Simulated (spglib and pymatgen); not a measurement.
The cell below is in an arbitrary setting: basis, origin, orientation and order of atoms are not standard.

```
CELL_PARAMETERS angstrom
      3.17915    -5.50645     0.00000
      3.17915    -1.83548    10.75493
     -6.35830     0.00000     0.00000
ATOMIC_POSITIONS crystal
  Mg 0.59882 0.54693 0.15507
  Mg 0.34882 0.79693 0.90507
  Mg 0.34882 0.29693 0.90507
  Mg 0.09882 0.04693 0.65507
  Mg 0.34882 0.79693 0.40507
  Mg 0.84882 0.29693 0.90507
  Mg 0.84882 0.29693 0.40507
  Mg 0.84882 0.79693 0.40507
  Sr 0.91119 0.60982 0.84270
  Sr 0.41119 0.10982 0.34270
  Sr 0.78645 0.98404 0.96744
  Sr 0.28645 0.48404 0.46744
```

Q: What is the symmetry of this crystal? Give space group, standard cell and sites.

A: Trigonal, point group -3m, Pearson symbol hR6; the primitive cell holds 6 atoms. Sites, in one of the equivalent choices of origin:

Space group R-3m, hexagonal axes (No. 166); a = 6.3583 Å, b = 6.3583 Å, c = 16.1324 Å, α = 90.00°, β = 90.00°, γ = 120.00°

| atom | site | symmetry | x | y | z |
|---|---|---|---|---|---|
| Sr | 6c | 3m | 0.0000 | 0.0000 | 0.1247 |
| Mg | 9e | .2/m | 0.0000 | 0.5000 | 0.0000 |
| Mg | 3b | -3m | 0.0000 | 0.0000 | 0.5000 |

Structure: Materials Project mp-1094310, relaxed with DFT. (spglib and pymatgen; tolerance 0.01 Å.)
